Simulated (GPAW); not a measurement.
## Screening of a field by C/Ni(100)

Wanted: the out-of-plane polarisability of C/Ni(100).

Method: GPAW, PAW setups; slab in vacuum, relaxation, in the first sound run; inputs show where later runs differ, in GPAW 26.7.0.

### Step 1. Set-up

The cell holds 5 atoms: 4 Ni and 1 C. Its edges and angles: a = 2.489 Å, b = 2.489 Å, c = 24.230 Å, α = 90.0°, β = 90.0°, γ = 90.0°. Vacuum lies along c.

### Step 2. Relaxation

The atoms are relaxed first, since the surface dipole, and with it the work function, follows the positions of the outer layers. The lowest 2 atoms are held at bulk positions and keep their forces.

run.py

```python
import json
import numpy as np
from ase import Atoms
from ase.constraints import FixAtoms
from ase.optimize import BFGS
from gpaw import GPAW, PW

slab = Atoms(
    ['Ni', 'Ni', 'Ni', 'Ni', 'C'],
    positions=[
        [1.24451, 1.24451, 9.00000],
        [0.00000, 0.00000, 10.76000],
        [1.24451, 1.24451, 12.52000],
        [0.00000, 0.00000, 14.28000],
        [1.24451, 1.24451, 15.22995]],
    cell=[[2.48902, 0.0, 0.0], [0.0, 2.48902, 0.0], [0.0, 0.0, 24.22995]],
    pbc=[True, True, False],
    magmoms=[0.7, 0.7, 0.7, 0.7, 0.0])

slab.calc = GPAW(mode=PW(500), xc='PBE', kpts={'size': (13, 13, 1), 'gamma': True},
                 occupations={'name': 'fermi-dirac', 'width': 0.1}, nbands='160%',
                 convergence={'density': 1e-05}, maxiter=200,
                 poissonsolver={'dipolelayer': 'xy'},
                 symmetry={'tolerance': 1e-3, 'extra_ids': [1, 1, 0, 0, 0]}, txt='slab.txt')
result = {}
slab.set_constraint(FixAtoms([0, 1]))
path = []
opt = BFGS(slab, maxstep=0.2)
opt.attach(lambda: path.append((slab.get_potential_energy(), slab.positions.tolist(), slab.get_forces().tolist())))
result['relaxed'] = bool(opt.run(fmax=0.03, steps=40))
result['path'] = path
energy = slab.get_potential_energy()
fermi = slab.calc.get_fermi_level()
v = slab.calc.get_electrostatic_potential().mean((0, 1)) - fermi
n = slab.calc.get_pseudo_density().mean((0, 1))
L = slab.cell[2, 2]
z = np.arange(len(v)) * L / len(v)
low, high = slab.positions[:, 2].min(), slab.positions[:, 2].max()
below, above = np.interp([low - 6.8, high + 6.8], z, v)
slopes = [np.interp(x, z, np.gradient(v, z)) for x in (low - 6.8, high + 6.8)]
eps = np.array([[slab.calc.get_eigenvalues(k, s) for k in range(len(slab.calc.get_ibz_k_points()))]
                for s in range(slab.calc.get_number_of_spins())]) - fermi
top, bottom = eps[eps < 0].max(), eps[eps > 0].min()
dipole = slab.get_dipole_moment()[2]
print(f'energy {energy:.4f} eV, Fermi level {fermi:.4f} eV, dipole {dipole:.5f} e A')
print(f'potential 6.8 A off the faces, from the Fermi level: lower {below:.4f} eV, upper {above:.4f} eV')
print(f'slope of the potential there: lower {slopes[0]:.5f}, upper {slopes[1]:.5f} eV/A')
print(f'nearest levels on the mesh: {top:.4f} and {bottom:.4f} eV')
print('magnetic moment', round(slab.get_magnetic_moment(), 3))
result.update(energy=energy, fermi=fermi, dipole=dipole, below=below, above=above, slopes=slopes, edges=[top, bottom],
              z=z.tolist(), v=v.tolist(), n=n.tolist(), positions=slab.positions.tolist(),
              forces=slab.get_forces(apply_constraint=False).tolist(), moments=slab.get_magnetic_moments().tolist())
json.dump(result, open('result.json', 'w'))
```

Command:

```sh
$ OMP_NUM_THREADS=1 OPENBLAS_NUM_THREADS=1 python run.py
```

Output:

```text
Step          Energy          fmax
BFGS:    0      -34.246569        1.798594
BFGS:    1      -34.310923        1.464609
BFGS:    2      -34.475411        0.435537
BFGS:    3      -34.489082        0.493112
BFGS:    4      -34.496021        0.473234
BFGS:    5      -34.409847        0.849394
BFGS:    6      -34.508706        0.398145
BFGS:    7      -34.506550        0.280892
BFGS:    8      -34.518118        0.121733
BFGS:    9      -34.519489        0.119186
BFGS:   10      -34.520596        0.070045
BFGS:   11      -34.520800        0.073638
BFGS:   12      -34.522117        0.139681
BFGS:   13      -34.523445        0.145555
BFGS:   14      -34.526249        0.080870
BFGS:   15      -34.526693        0.027507
energy -34.4175 eV, Fermi level -0.4158 eV, dipole -0.00784 e A
potential 6.8 A off the faces, from the Fermi level: lower 4.9862 eV, upper 5.2190 eV
slope of the potential there: lower 0.00018, upper 0.00008 eV/A
nearest levels on the mesh: -0.0129 and 0.0097 eV
magnetic moment 1.92
```

Run time: 1.6 h. Hardware: 1 thread of Intel Xeon 6975P-C (Granite Rapids), shared host; peak memory 0.41 GiB.

The steps of the relaxation:

```tsv
step	energy less that of the first step (eV)	largest force (eV/Å)
1	0.0000	1.7986
2	-0.0637	1.4646
3	-0.2271	0.4355
4	-0.2373	0.4931
5	-0.2430	0.4732
6	-0.1652	0.8494
7	-0.2577	0.3981
8	-0.2528	0.2809
9	-0.2660	0.1217
10	-0.2675	0.1192
11	-0.2685	0.0700
12	-0.2687	0.0736
13	-0.2700	0.1397
14	-0.2715	0.1456
15	-0.2746	0.0809
16	-0.2751	0.0275
```

The atoms that moved most (Å):

```tsv
atom	dx	dy	dz	length
C5	0.000	0.000	-0.298	0.298
Ni4	0.000	0.000	0.137	0.137
Ni3	0.000	0.000	0.015	0.015
```

Final coordinates:

```
Ni C
1.0
     2.48902    0.00000    0.00000
     0.00000    2.48902    0.00000
     0.00000    0.00000   24.22995
Ni C
4 1
Direct
  0.50000 0.50000 0.37144
  0.00000 0.00000 0.44408
  0.50000 0.50000 0.51735
  0.00000 0.00000 0.59501
  0.50000 0.50000 0.61627
```

This step gave:

```
dipole along the normal                    : -0.007841 e·Å
levels nearest the Fermi level on the mesh : -0.01291, 0.009712 eV from the Fermi level
upper work function                        : 5.219 eV
lower work function                        : 4.986 eV
site moments                               : 0.7929, 0.6718, 0.5209, 0.03897, 0.001075 μB
sum of the site moments                    : 2.026 μB
```

The electrostatic potential energy of an electron (without an applied field's), less the Fermi level, planar mean oscillates, so the rows of the table below give means over windows of 1 Å about each position, cut where the curve ends. Its maxima inside the range that stand out by 2 % of the span (Å: eV): 9.9: -2.10, 11.6: -2.00, 13.5: -1.79. Its minima: 9.0: -15.7, 10.8: -15.9, 12.5: -15.7, 14.7: -24.6.

Electrostatic potential energy of an electron (without an applied field's), less the Fermi level, planar mean against z; means over each step:

z (Å), electrostatic potential energy of an electron (without an applied field's), less the Fermi level, planar mean (eV) and a bar from the least value:
```
        0        5.0 ##############################
        1        5.0 ##############################
        2        5.0 ##############################
        3        5.0 ##############################
        4        5.0 ##############################
        5        5.0 ##############################
        6        5.0 ##############################
        7        4.7 #############################
        8        0.9 ########################
        9      -11.9 #######
       10       -5.1 ################
       11      -10.9 ########
       12       -7.2 #############
       13       -8.2 ############
       14      -11.2 ########
       15      -16.9 
       16        3.2 ###########################
       17        5.1 ##############################
       18        5.2 ##############################
       19        5.2 ##############################
       20        5.2 ##############################
       21        5.2 ##############################
       22        5.2 ##############################
       23        5.2 ##############################
       24        5.2 ##############################
```

The pseudo valence density, planar mean oscillates, so the rows of the table below give means over windows of 1.74 Å about each position, cut where the curve ends. Its maxima inside the range that stand out by 2 % of the span (Å: e/Å³): 8.9: 3.19, 10.9: 3.15, 12.6: 3.26, 14.3: 3.44. Its minima: 9.9: 0.370, 11.6: 0.361, 13.4: 0.326.

The pseudo valence density, planar mean by z; means over each step:

z (Å), pseudo valence density, planar mean (e/Å³) and a bar:
```
     4.35       0.00 
     6.09       0.00 
     7.83       0.28 #####
     9.57       1.46 ##########################
    11.31       1.45 ##########################
    13.05       1.40 #########################
    14.79       1.67 ##############################
    16.53       0.04 #
    18.27       0.00
```

Site moment by atom:

```tsv
atom	site moment (μB)
Ni1	0.793
Ni2	0.672
Ni3	0.521
Ni4	0.039
C5	0.001
```

The relaxation lowered the energy of the cell by 0.275 eV (energies extrapolated to zero smearing; the optimiser's log prints free energies). The largest force left on a free atom is 0.028 eV/Å.

### Step 3. The slab's potential

The work function is the vacuum plateau of the electrostatic potential less the Fermi level; a dipole layer lets the two faces have plateaus of their own.

This step: GPAW, PAW setups; slab in vacuum (GPAW 26.7.0).

Edit run.py of step 2 so:

```diff
@@ -3,4 +3,2 @@
 from ase import Atoms
-from ase.constraints import FixAtoms
-from ase.optimize import BFGS
 from gpaw import GPAW, PW
@@ -12,5 +10,5 @@
         [0.00000, 0.00000, 10.76000],
-        [1.24451, 1.24451, 12.52000],
-        [0.00000, 0.00000, 14.28000],
-        [1.24451, 1.24451, 15.22995]],
+        [1.24451, 1.24451, 12.53546],
+        [-0.00000, 0.00000, 14.41717],
+        [1.24451, 1.24451, 14.93230]],
     cell=[[2.48902, 0.0, 0.0], [0.0, 2.48902, 0.0], [0.0, 0.0, 24.22995]],
@@ -23,10 +21,4 @@
                  poissonsolver={'dipolelayer': 'xy'},
-                 symmetry={'tolerance': 1e-3, 'extra_ids': [1, 1, 0, 0, 0]}, txt='slab.txt')
+                 symmetry={'tolerance': 1e-3}, txt='slab.txt')
 result = {}
-slab.set_constraint(FixAtoms([0, 1]))
-path = []
-opt = BFGS(slab, maxstep=0.2)
-opt.attach(lambda: path.append((slab.get_potential_energy(), slab.positions.tolist(), slab.get_forces().tolist())))
-result['relaxed'] = bool(opt.run(fmax=0.03, steps=40))
-result['path'] = path
 energy = slab.get_potential_energy()
```

Output:

```text
energy -34.4175 eV, Fermi level -0.4159 eV, dipole -0.00784 e A
potential 6.8 A off the faces, from the Fermi level: lower 4.9865 eV, upper 5.2189 eV
slope of the potential there: lower 0.00019, upper 0.00007 eV/A
nearest levels on the mesh: -0.0129 and 0.0098 eV
magnetic moment 1.921
```

Run time: 5.3 min. Hardware: 1 thread; peak memory 0.41 GiB.

This step gave:

```yaml
dipole_along_the_normal: -0.007844 e·Å
levels_nearest_the_fermi_level_on_the_mesh: -0.01289, 0.009758 eV from the Fermi level
site_moments: 0.7928, 0.6718, 0.5209, 0.03907, 0.001153 μB
```

Table of electrostatic potential energy of an electron (without an applied field's), less the Fermi level, planar mean by z:

z (Å), electrostatic potential energy of an electron (without an applied field's), less the Fermi level, planar mean (eV) and a bar from the least value:
```
      0.0        5.1 ##############################
      0.5        5.0 ##############################
      1.0        5.0 ##############################
      1.5        5.0 ##############################
      2.0        5.0 ##############################
      2.5        5.0 ##############################
      3.0        5.0 ##############################
      3.5        5.0 ##############################
      4.0        5.0 ##############################
      4.5        5.0 ##############################
      5.0        5.0 ##############################
      5.5        5.0 ##############################
      6.0        5.0 ##############################
      6.5        4.9 ##############################
      7.0        4.7 #############################
      7.5        4.1 #############################
      8.0        1.8 ##########################
      8.5       -6.0 ##################
      9.0      -15.7 ########
      9.5       -6.4 ##################
     10.0       -2.6 ######################
     10.5      -12.4 ###########
     11.0      -12.8 ###########
     11.5       -2.7 ######################
     12.0       -5.7 ##################
     12.5      -15.7 ########
     13.0       -7.5 ################
     13.5       -1.9 ######################
     14.0      -10.3 #############
     14.5      -22.9 
     15.0      -20.6 ##
     15.5       -1.6 #######################
     16.0        3.9 #############################
     16.5        5.0 ##############################
     17.0        5.2 ##############################
     17.5        5.2 ##############################
     18.0        5.2 ##############################
     18.5        5.2 ##############################
     19.0        5.2 ##############################
     19.5        5.2 ##############################
     20.0        5.2 ##############################
     20.5        5.2 ##############################
     21.0        5.2 ##############################
     21.5        5.2 ##############################
     22.0        5.2 ##############################
     22.5        5.2 ##############################
     23.0        5.2 ##############################
     23.5        5.2 ##############################
     24.0        5.2 ##############################
```

The pseudo valence density, planar mean oscillates, so the rows of the table below give means over windows of 1.74 Å about each position, cut where the curve ends. Its maxima inside the range that stand out by 2 % of the span (Å: e/Å³): 8.9: 3.19, 10.9: 3.15, 12.6: 3.26, 14.3: 3.44. Its minima: 9.9: 0.370, 11.6: 0.361, 13.4: 0.326.

Pseudo valence density, planar mean against z; means over each step:

z (Å), pseudo valence density, planar mean (e/Å³) and a bar:
```
     4.35       0.00 
     6.09       0.00 
     7.83       0.28 #####
     9.57       1.46 ##########################
    11.31       1.45 ##########################
    13.05       1.40 #########################
    14.79       1.67 ##############################
    16.53       0.04 #
    18.27       0.00
```

Force by atom:

```tsv
atom	x (eV/Å)	y (eV/Å)	z (eV/Å)	size
Ni1	0.000	0.000	0.258	0.258
Ni2	0.000	0.000	-0.251	0.251
Ni3	0.000	0.000	-0.023	0.023
Ni4	0.000	0.000	0.027	0.027
C5	0.000	0.000	-0.010	0.010
```

The potential is flat to 1.9e-4 eV/Å where it is read, so the vacuum is wide enough.

### Step 4. Field on

A uniform field along the normal polarises the slab; the atoms stay fixed, so this is the electronic response alone.

Edit run.py of step 3 so:

```diff
@@ -4,2 +4,3 @@
 from gpaw import GPAW, PW
+from gpaw.external import ConstantElectricField
 
@@ -21,2 +22,3 @@
                  poissonsolver={'dipolelayer': 'xy'},
+                 external=ConstantElectricField(-0.2, [0, 0, 1]),
                  symmetry={'tolerance': 1e-3}, txt='slab.txt')
```

Output:

```text
energy -34.4246 eV, Fermi level -0.3620 eV, dipole -0.06650 e A
potential 6.8 A off the faces, from the Fermi level: lower 4.0486 eV, upper 5.9905 eV
slope of the potential there: lower 0.00019, upper 0.00008 eV/A
nearest levels on the mesh: -0.0066 and 0.0130 eV
magnetic moment 1.929
```

The job ended after 36 min (1 thread; peak memory 0.91 GiB).

This step gave:

- dipole along the normal: -0.06650 e·Å
- levels nearest the Fermi level on the mesh: -0.006621, 0.01302 eV from the Fermi level
- site moments: 0.7946, 0.6726, 0.5226, 0.03982, 0.001892 μB
- sum of the site moments: 2.032 μB
- potential below the slab, the applied field's own ramp left out: 4.049 eV from the Fermi level
- potential above the slab, the applied field's own ramp left out: 5.991 eV from the Fermi level

The electrostatic potential energy of an electron (without an applied field's), less the Fermi level, planar mean oscillates, so the rows of the table below give means over windows of 1 Å about each position, cut where the curve ends. Its maxima inside the range that stand out by 2 % of the span (Å: eV): 9.9: -2.54, 11.6: -2.09, 13.5: -1.52, 23.7: 5.99. Its minima: 9.0: -16.3, 10.8: -16.2, 12.5: -15.7, 14.7: -24.1.

Electrostatic potential energy of an electron (without an applied field's), less the Fermi level, planar mean against z; means over each step:

z (Å), electrostatic potential energy of an electron (without an applied field's), less the Fermi level, planar mean (eV) and a bar from the least value:
```
        0        4.4 ############################
        1        4.0 ###########################
        2        4.0 ###########################
        3        4.0 ###########################
        4        4.0 ###########################
        5        4.0 ###########################
        6        4.0 ###########################
        7        3.8 ###########################
        8        0.1 ######################
        9      -12.5 #####
       10       -5.5 ###############
       11      -11.1 #######
       12       -7.2 ############
       13       -8.0 ###########
       14      -10.8 #######
       15      -16.3 
       16        3.9 ###########################
       17        5.9 ##############################
       18        6.0 ##############################
       19        6.0 ##############################
       20        6.0 ##############################
       21        6.0 ##############################
       22        6.0 ##############################
       23        6.0 ##############################
       24        5.8 ##############################
```

Force by atom:

```tsv
atom	x (eV/Å)	y (eV/Å)	z (eV/Å)	size
Ni1	0.000	0.000	0.259	0.259
Ni2	0.000	0.000	-0.249	0.249
Ni3	0.000	0.000	-0.022	0.022
Ni4	0.000	0.000	0.016	0.016
C5	0.000	0.000	0.014	0.014
```

The dipole is now -0.0665 e Å, against -0.0078 in the run without a field.

### Step 5. Field on

Edit run.py of step 4 so:

```diff
@@ -22,3 +22,3 @@
                  poissonsolver={'dipolelayer': 'xy'},
-                 external=ConstantElectricField(-0.2, [0, 0, 1]),
+                 external=ConstantElectricField(-0.1, [0, 0, 1]),
                  symmetry={'tolerance': 1e-3}, txt='slab.txt')
```

Output:

```text
energy -34.4196 eV, Fermi level -0.3879 eV, dipole -0.03724 e A
potential 6.8 A off the faces, from the Fermi level: lower 4.5157 eV, upper 5.6026 eV
slope of the potential there: lower 0.00053, upper 0.00007 eV/A
nearest levels on the mesh: -0.0101 and 0.0115 eV
magnetic moment 1.924
```

Run time: 26 min. Hardware: 1 thread; peak memory 0.91 GiB.

Numbers from this step:

- dipole along the normal: -0.03724 e·Å
- levels nearest the Fermi level on the mesh: -0.01006, 0.01147 eV from the Fermi level
- site moments: 0.7935, 0.6720, 0.5217, 0.03945, 0.001561 μB
- sum of the site moments: 2.028 μB
- potential below the slab, the applied field's own ramp left out: 4.516 eV from the Fermi level
- potential above the slab, the applied field's own ramp left out: 5.603 eV from the Fermi level

The electrostatic potential energy of an electron (without an applied field's), less the Fermi level, planar mean by z:

```tsv
z (Å)	electrostatic potential energy of an electron (without an applied field's), less the Fermi level, planar mean (eV)
0.0	5.06
0.5	4.52
1.0	4.52
1.5	4.52
2.0	4.52
2.5	4.52
3.0	4.52
3.5	4.52
4.0	4.52
4.5	4.52
5.0	4.52
5.5	4.51
6.0	4.50
6.5	4.46
7.0	4.29
7.5	3.67
8.0	1.43
8.5	-6.37
9.0	-16.0
9.5	-6.69
10.0	-2.83
10.5	-12.6
11.0	-13.0
11.5	-2.80
12.0	-5.74
12.5	-15.7
13.0	-7.39
13.5	-1.75
14.0	-10.1
14.5	-22.6
15.0	-20.3
15.5	-1.31
16.0	4.22
16.5	5.33
17.0	5.55
17.5	5.59
18.0	5.60
18.5	5.60
19.0	5.60
19.5	5.60
20.0	5.60
20.5	5.60
21.0	5.60
21.5	5.60
22.0	5.60
22.5	5.60
23.0	5.60
23.5	5.60
24.0	5.40
```

Force by atom:

```tsv
atom	x (eV/Å)	y (eV/Å)	z (eV/Å)	size
Ni1	0.000	0.000	0.255	0.255
Ni2	0.000	0.000	-0.253	0.253
Ni3	0.000	0.000	-0.024	0.024
Ni4	0.000	0.000	0.019	0.019
C5	0.000	0.000	-0.017	0.017
```

The dipole is now -0.0372 e Å, against -0.0078 in the run without a field.

### Step 6. In a field

Edit run.py of step 5 so:

```diff
@@ -22,3 +22,3 @@
                  poissonsolver={'dipolelayer': 'xy'},
-                 external=ConstantElectricField(-0.1, [0, 0, 1]),
+                 external=ConstantElectricField(-0.05, [0, 0, 1]),
                  symmetry={'tolerance': 1e-3}, txt='slab.txt')
```

Output:

```text
energy -34.4182 eV, Fermi level -0.4022 eV, dipole -0.02256 e A
potential 6.8 A off the faces, from the Fermi level: lower 4.7523 eV, upper 5.4112 eV
slope of the potential there: lower -0.00002, upper 0.00002 eV/A
nearest levels on the mesh: -0.0113 and 0.0105 eV
magnetic moment 1.923
```

It took 48 min on 1 thread; peak memory 0.91 GiB.

Table of electrostatic potential energy of an electron (without an applied field's), less the Fermi level, planar mean by z:

```tsv
z (Å)	electrostatic potential energy of an electron (without an applied field's), less the Fermi level, planar mean (eV)
0.0	5.08
0.5	4.75
1.0	4.75
1.5	4.75
2.0	4.75
2.5	4.75
3.0	4.75
3.5	4.75
4.0	4.75
4.5	4.75
5.0	4.75
5.5	4.75
6.0	4.74
6.5	4.69
7.0	4.52
7.5	3.89
8.0	1.64
8.5	-6.19
9.0	-15.8
9.5	-6.56
10.0	-2.73
10.5	-12.5
11.0	-12.9
11.5	-2.77
12.0	-5.73
12.5	-15.7
13.0	-7.44
13.5	-1.82
14.0	-10.2
14.5	-22.8
15.0	-20.5
15.5	-1.47
16.0	4.04
16.5	5.14
17.0	5.36
17.5	5.40
18.0	5.41
18.5	5.41
19.0	5.41
19.5	5.41
20.0	5.41
20.5	5.41
21.0	5.41
21.5	5.41
22.0	5.41
22.5	5.41
23.0	5.41
23.5	5.41
24.0	5.29
```

(Part 1 of 2 ends here.)

[Logs are printed without paths, hosts, clocks, repeated set-up lines and the standing remarks that a program may print on its own settings, such as how far it seeks lower states.]

[Hosts, paths, dates, database ids (printed as entryN), source tags and the programs' standing remarks are cut or masked in the printed files.]
